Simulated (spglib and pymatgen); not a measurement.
# La(BOs)2: a form to analyse

Space group Fddd, origin choice 1 (No. 70); a = 6.5842 Å, b = 9.1871 Å, c = 10.1938 Å, α = β = γ = 90.00°

| atom | site | symmetry | x | y | z |
|---|---|---|---|---|---|
| La | 8a | 222 | 0.0000 | 0.0000 | 0.0000 |
| B | 16f | .2. | 0.0000 | 0.3191 | 0.0000 |
| Os | 16g | ..2 | 0.0000 | 0.0000 | 0.3632 |

Which reflections appear in the electron diffraction pattern down [001]?

one of each Friedel pair, out to 0.75 1/Å (kinematic intensities, thin crystal, no double diffraction; above 0.5 % of the strongest):

```tsv
hkl	g (1/Å)	d (Å)	I (%)
220	0.374	2.676	100
2 -2 0	0.374	2.676	100
040	0.435	2.297	91
400	0.608	1.646	64
260	0.720	1.388	43
2 -6 0	0.720	1.388	43
440	0.747	1.338	33
4 -4 0	0.747	1.338	33
```

The structure is the DFT-relaxed one (GGA, GGA+U or r2SCAN) of Materials Project entry mp-1095136. By spglib and pymatgen, symprec 0.01 Å.
